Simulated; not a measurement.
Breaking a bond: GaC (cation, charge +1), lowest triplet found (which spin is the ground state isn't settled by this scan).

- UHF/aug-cc-pVDZ
- MRCISD+Q = FIC MRCISD+Q on CASSCF(6,8)/aug-cc-pVDZ, cores with 3d frozen run with an electronic-structure code
- FCI = full CI/aug-cc-pVDZ, cores with 3d frozen

Energies relative to the lowest point of each curve between 2.37 and 3.49 Å, where full CI is lowest, in eV:

```tsv
R / Å	UHF	MRCISD+Q
2.37	0.236	0.130
2.51	0.117	0.047
2.68	0.039	0.004
2.91	0.000	0.000
3.19	0.001	0.032
3.49	0.025	0.077
3.93	0.064	0.136
4.34	0.094	0.175
5.00	0.126	0.214
5.75	0.145	0.235
6.77	0.158	0.249
```

### Question
Predict the corresponding FCI column.

### Answer
2.37: 0.127; 2.51: 0.046; 2.68: 0.003; 2.91: 0.000; 3.19: 0.033; 3.49: 0.080; 3.93: 0.140; 4.34: 0.181; 5.00: 0.220; 5.75: 0.242; 6.77: 0.256 (eV).

The scan ran from 1.43 to 6.77 Å; beyond the distances shown full CI changes its symmetry label.
